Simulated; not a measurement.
What each level gives and costs: K3YF6 (P1, 10 atoms in the cell)

Cell: a = 6.6724 Å, b = 6.6724 Å, c = 6.6724 Å, α = 60.00°, β = 60.00°, γ = 60.00°.

Program: an electronic-structure code, default PAW files; each row names its functional.

Base settings: basis.ecutwfc = 420 eV; kpoints.mp_grid.grid = 2 2 2; hamiltonian.xc = pbe0; hamiltonian.pseudopotentials = {kind: paw}, with the files named one by one; scf.occupations.method = fixed.

Differences are taken from PBE0, a reference of convenience: it is no measurement, and no ranking of the functionals follows. Where a row names another cutoff or potentials, its difference holds that change too.

Core times come from one kind of shared machine and are given to one figure; runs under 30 s give none.

The starting cell comes from a database of computed structures (which also holds hypothetical and non-ambient phases and stackings), without a prior relaxation at this level. Its atoms were displaced at random from the sites of space group no. 225. In the base run, forces exceed 1 eV/Å. The program's pressure includes its estimate of the finite-basis (Pulay) stress.

```tsv
level	gap on the mesh less reference (eV)	pressure less reference (GPa)	largest difference in the force on any atom (eV/Å)	core time / reference (rough)
PBEsol (hamiltonian.pseudopotentials: {kind: paw}, with the files named one by one → {kind: paw} (the program's default PAW files))	-2.767	-0.68	0.142	–
HSE06	-0.780	0.01	0.017	1
PBE0	0.000	0.00	0.000	1
```

PBEsol (hamiltonian.pseudopotentials: {kind: paw}, with the files named one by one → {kind: paw} (the program's default PAW files)) ran in under 30 s, against roughly 200 s for PBE0.

Keys are those of the program.
